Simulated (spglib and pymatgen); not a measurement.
# Y2FeSi2 structure problem

This cell was written in a non-standard basis with a shifted origin.

```
CELL_PARAMETERS angstrom
     10.49209     0.00000     0.00000
     -4.88252     0.00000     8.90907
     10.12857    -2.07952    -8.90907
ATOMIC_POSITIONS crystal
  Fe 0.03359 0.17914 0.31654
  Fe 0.58927 0.45316 0.31654
  Si 0.80609 0.93676 0.31654
  Si 0.95568 0.37754 0.31654
  Si 0.66718 0.25476 0.31654
  Si 0.81677 0.69554 0.31654
  Y  0.12136 0.70950 0.31654
  Y  0.50150 0.92280 0.31654
  Y  0.31597 0.14377 0.31654
  Y  0.30689 0.48853 0.31654
```

Q: Reduce this cell to its standard setting and name the space group.

A: Monoclinic, point group 2/m, Pearson symbol mS20; the primitive cell holds 10 atoms. Sites, in one of the equivalent choices of origin:

Space group C2/m (No. 12); a = 10.492 Å, b = 4.159 Å, c = 10.159 Å, α = γ = 90.00°, β = 118.72°

```tsv
atom	site	symmetry	x	y	z
Y	4i	m	0.0045	0.0000	0.3276
Y	4i	m	0.1901	0.0000	0.1067
Fe	4i	m	0.2778	0.0000	0.6370
Si	4i	m	0.3558	0.0000	0.4386
Si	4i	m	0.4947	0.0000	0.1206
```

Coordinates from mp-1205522 of the Materials Project (computed, not measured). By spglib and pymatgen, symprec 0.01 Å.
